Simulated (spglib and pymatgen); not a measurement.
Simulated powder pattern, Cu Kα, λ = 1.54184 Å (kinematic, ideal powder, no thermal factors, no anomalous dispersion; the 14 strongest lines at most, above 1 %, up to 2θ = 90°):

```csv
2θ (°),I/Imax (%)
29.66,18
30.64,35
31.53,17
31.79,91
33.69,100
34.51,17
43.84,49
50.00,38
50.24,16
50.47,18
53.91,18
63.96,24
78.84,13
81.16,12
```

Q: To which candidate does the pattern belong?
(A) FeSb, P6₃/mmc (No. 194), a = b = 4.0148 Å, c = 5.0198 Å, α = β = 90.00°, γ = 120.00°
(B) FeSb2, Pnnm (No. 58), a = 5.6745 Å, b = 6.4844 Å, c = 3.4013 Å, α = β = γ = 90.00°
(C) InSb, F-43m (No. 216), a = b = c = 6.6332 Å, α = β = γ = 90.00°
(D) Li3Sb, Fm-3m (No. 225), a = b = c = 6.5449 Å, α = β = γ = 90.00°

A: B, FeSb2, Pnnm (No. 58), a = 5.6745 Å, b = 6.4844 Å, c = 3.4013 Å, α = β = γ = 90.00°

Other candidates: InSb, DFT-relaxed, Materials Project mp-20012; FeSb, DFT-relaxed, Materials Project mp-2619; Li3Sb, DFT-relaxed, Materials Project mp-2074.

The structure is the DFT-relaxed one (GGA, GGA+U or r2SCAN) of Materials Project entry mp-20714. By spglib and pymatgen, symprec 0.01 Å.
